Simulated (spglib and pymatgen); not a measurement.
**Sr2NiClO3 structure problem**

```cif
data_Cl2Ni2O6Sr4
_chemical_formula_sum 'Sr4 Ni2 Cl2 O6'
_space_group_name_H-M_alt 'P4/nmm :1'
_space_group_IT_number 129
_space_group_name_Hall 'P 4ab 2ab -1ab'
_cell_length_a 3.90845
_cell_length_b 3.90845
_cell_length_c 14.63236
_cell_angle_alpha 90.000
_cell_angle_beta 90.000
_cell_angle_gamma 90.000
loop_
_space_group_symop_operation_xyz
  'x, y, z'
  '-y+1/2, x+1/2, z'
  '-x, -y, z'
  'y+1/2, -x+1/2, z'
  'x+1/2, -y+1/2, -z'
  '-y, -x, -z'
  '-x+1/2, y+1/2, -z'
  'y, x, -z'
  '-x+1/2, -y+1/2, -z'
  'y, -x, -z'
  'x+1/2, y+1/2, -z'
  '-y, x, -z'
  '-x, y, z'
  'y+1/2, x+1/2, z'
  'x, -y, z'
  '-y+1/2, -x+1/2, z'
loop_
_atom_site_label
_atom_site_type_symbol
_atom_site_symmetry_multiplicity
_atom_site_Wyckoff_symbol
_atom_site_fract_x
_atom_site_fract_y
_atom_site_fract_z
_atom_site_occupancy
Sr1 Sr 2 c 0.00000 0.50000 0.09520 1
Sr2 Sr 2 c 0.00000 0.50000 0.34080 1
Ni1 Ni 2 c 0.50000 0.00000 0.20720 1
Cl1 Cl 2 c 0.50000 0.00000 0.42180 1
O1 O 2 c 0.50000 0.00000 0.07340 1
O2 O 4 f 0.00000 0.00000 0.22740 1
```

Question: Which lines does a powder of this crystal give with neutron radiation (λ = 1.5401 Å)?

Answer: Simulated powder pattern, neutron, λ = 1.5401 Å (kinematic, ideal powder, no thermal factors, coherent scattering alone; the 30 strongest lines at most, above 1 %, up to 2θ = 90°):

| 2θ (°) | d (Å) | I/Imax (%) | hkl |
|---|---|---|---|
| 6.03 | 14.632 | 9.7 | (001) |
| 12.08 | 7.316 | 33 | (002) |
| 23.53 | 3.776 | 14 | (101) |
| 32.36 | 2.764 | 57 | (110) |
| 33.52 | 2.671 | 68 | (104) |
| 34.66 | 2.585 | 15 | (112) |
| 36.81 | 2.439 | 13 | (006) |
| 38.38 | 2.343 | 36 | (105) |
| 40.88 | 2.205 | 37 | (114) |
| 43.23 | 2.090 | 13 | (007) |
| 43.70 | 2.069 | 11 | (106) |
| 46.41 | 1.954 | 100 | (200) |
| 48.14 | 1.888 | 9.5 | (202) |
| 56.54 | 1.626 | 11 | (009) |
| 58.45 | 1.577 | 52 | (214) |
| 60.64 | 1.525 | 26 | (118) |
| 60.66 | 1.525 | 23 | (206) |
| 61.73 | 1.501 | 18 | (109) |
| 61.75 | 1.501 | 32 | (215) |
| 65.29 | 1.428 | 28 | (207) |
| 65.64 | 1.421 | 12 | (216) |
| 67.73 | 1.382 | 55 | (220) |
| 76.07 | 1.250 | 29 | (209) |
| 77.08 | 1.236 | 28 | (310) |
| 77.72 | 1.227 | 18 | (304) |
| 79.66 | 1.202 | 16 | (226) |
| 80.61 | 1.190 | 25 | (219) |
| 80.63 | 1.190 | 11 | (305) |
| 82.24 | 1.171 | 26 | (314) |
| 83.83 | 1.153 | 20 | (227) |

Structure: Materials Project mp-1104703, relaxed with DFT. (spglib and pymatgen; tolerance 0.01 Å.)
